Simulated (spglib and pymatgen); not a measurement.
Er₃AlN in Pm-3m

Space group Pm-3m (No. 221); a = b = c = 4.6865 Å, α = β = γ = 90.00°

```tsv
atom	site	symmetry	x	y	z
Er	3c	4/mm.m	0.0000	0.5000	0.5000
Al	1a	m-3m	0.0000	0.0000	0.0000
N	1b	m-3m	0.5000	0.5000	0.5000
```

Decompose the zone-centre vibrations into irreducible representations and say which are IR or Raman active.

Point group m-3m, 5 atoms in the primitive cell, 15 modes. Γ = 4T1u + T2u. Acoustic: T1u. IR active: 3T1u. Raman active: none. Silent: T2u. (Labels as in phonopy's character tables, standard setting.)

Coordinates from mp-1017558 of the Materials Project (computed, not measured). By spglib and pymatgen, symprec 0.01 Å.
